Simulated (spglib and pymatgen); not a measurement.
Space group I4/mcm (No. 140); a = b = 5.246 Å, c = 12.712 Å, α = β = γ = 90.00°

| atom | site | symmetry | x | y | z |
|---|---|---|---|---|---|
| Ga | 4c | 4/m.. | 0.0000 | 0.0000 | 0.0000 |
| H | 16l | ..m | 0.1118 | 0.3882 | 0.2028 |
| N | 4b | -42m | 0.0000 | 0.5000 | 0.2500 |
| F | 8h | m.2m | 0.1839 | 0.3161 | 0.0000 |
| F | 8f | 4.. | 0.0000 | 0.0000 | 0.1453 |

Task: Expand the sites to the full conventional cell.

Result: 40 atoms, in fractional coordinates:

```
atom       x       y       z
----  ------  ------  ------
Ga    0.0000  0.0000  0.0000
Ga    0.0000  0.0000  0.5000
Ga    0.5000  0.5000  0.0000
Ga    0.5000  0.5000  0.5000
H     0.1118  0.3882  0.2028
H     0.1118  0.3882  0.7972
H     0.1118  0.6118  0.2972
H     0.1118  0.6118  0.7028
H     0.3882  0.1118  0.2972
H     0.3882  0.1118  0.7028
H     0.3882  0.8882  0.2028
H     0.3882  0.8882  0.7972
H     0.6118  0.1118  0.2028
H     0.6118  0.1118  0.7972
H     0.6118  0.8882  0.2972
H     0.6118  0.8882  0.7028
H     0.8882  0.3882  0.2972
H     0.8882  0.3882  0.7028
H     0.8882  0.6118  0.2028
H     0.8882  0.6118  0.7972
N     0.0000  0.5000  0.2500
N     0.0000  0.5000  0.7500
N     0.5000  0.0000  0.2500
N     0.5000  0.0000  0.7500
F     0.1839  0.3161  0.0000
F     0.1839  0.6839  0.5000
F     0.3161  0.1839  0.5000
F     0.3161  0.8161  0.0000
F     0.6839  0.1839  0.0000
F     0.6839  0.8161  0.5000
F     0.8161  0.3161  0.5000
F     0.8161  0.6839  0.0000
F     0.0000  0.0000  0.1453
F     0.0000  0.0000  0.3547
F     0.0000  0.0000  0.6453
F     0.0000  0.0000  0.8547
F     0.5000  0.5000  0.1453
F     0.5000  0.5000  0.3547
F     0.5000  0.5000  0.6453
F     0.5000  0.5000  0.8547
```

Structure: Materials Project mp-24091, relaxed with DFT. (spglib and pymatgen; tolerance 0.01 Å.)
